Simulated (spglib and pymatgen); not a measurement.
**Rb$_{3}$H(SeO$_{4}$)$_{2}$ in C2/c**

```cif
data_H4O32Rb12Se8
_chemical_formula_sum 'Rb12 H4 Se8 O32'
_space_group_name_H-M_alt 'C2/c'
_space_group_IT_number 15
_space_group_name_Hall '-C 2yc'
_cell_length_a 15.88438
_cell_length_b 6.23516
_cell_length_c 10.68957
_cell_angle_alpha 90.000
_cell_angle_beta 102.937
_cell_angle_gamma 90.000
loop_
_atom_site_label
_atom_site_type_symbol
_atom_site_symmetry_multiplicity
_atom_site_Wyckoff_symbol
_atom_site_fract_x
_atom_site_fract_y
_atom_site_fract_z
_atom_site_occupancy
Rb1 Rb 8 f 0.19200 0.27080 0.15220 1
Rb2 Rb 4 e 0.00000 0.24660 0.75000 1
H1 H 4 a 0.00000 0.00000 0.00000 1
Se1 Se 8 f 0.11610 0.22200 0.46330 1
O1 O 8 f 0.12540 0.44950 0.38700 1
O2 O 8 f 0.34500 0.25910 0.37880 1
O3 O 8 f 0.15720 0.01280 0.40050 1
O4 O 8 f 0.00650 0.16820 0.44380 1
```

Problem. Decompose the zone-centre vibrations into irreducible representations and say which are IR or Raman active.

Solution. Point group 2/m, 28 atoms in the primitive cell, 84 modes. Γ = 19Ag + 20Bg + 22Au + 23Bu. Acoustic: Au + 2Bu. IR active: 21Au + 21Bu. Raman active: 19Ag + 20Bg. Silent: none. (Labels as in phonopy's character tables, standard setting.)

Coordinates from mp-23897 of the Materials Project (computed, not measured). By spglib and pymatgen, symprec 0.01 Å.
